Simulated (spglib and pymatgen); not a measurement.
# LaCeAl2O6 in R32

```cif
data_Al6Ce3La3O18
_chemical_formula_sum 'La3 Ce3 Al6 O18'
_space_group_name_H-M_alt 'R32 :H'
_space_group_IT_number 155
_space_group_name_Hall 'R 3 2"'
_cell_length_a 5.39238
_cell_length_b 5.39238
_cell_length_c 13.17937
_cell_angle_alpha 90.000
_cell_angle_beta 90.000
_cell_angle_gamma 120.000
loop_
_atom_site_label
_atom_site_type_symbol
_atom_site_symmetry_multiplicity
_atom_site_Wyckoff_symbol
_atom_site_fract_x
_atom_site_fract_y
_atom_site_fract_z
_atom_site_occupancy
La1 La 3 a 0.00000 0.00000 0.00000 1
Ce1 Ce 3 b 0.00000 0.00000 0.50000 1
Al1 Al 6 c 0.00000 0.00000 0.25006 1
O1 O 9 e 0.52686 0.52686 0.50000 1
O2 O 9 d 0.00000 0.52575 0.00000 1
```

What layers does a cut along (001) meet, and what is the surface unit cell?

Surface mesh 5.392 Å × 5.392 Å, angle 120.0°, area 25.18 Å². The stacking repeats (up to a lateral shift) every 4.393 Å. Layers (atoms within 0.1 Å grouped), per mesh:

```tsv
layer	height (Å)	atoms	formal charge	gap to next (Å)
1	0.00	Ce O3	-3	1.10
2	1.10	Al	+3	1.10
3	2.20	La O3	-3	1.10
4	3.29	Al	+3	1.10
```

With formal charges La +3, Ce +3, Al +3, O -2: every repeat unit of whole layers carries a dipole, Tasker type III (polar); the ideal cut needs charge compensation.

Coordinates from mp-1225482 of the Materials Project (computed, not measured). Worked out with spglib and pymatgen to 0.01 Å.
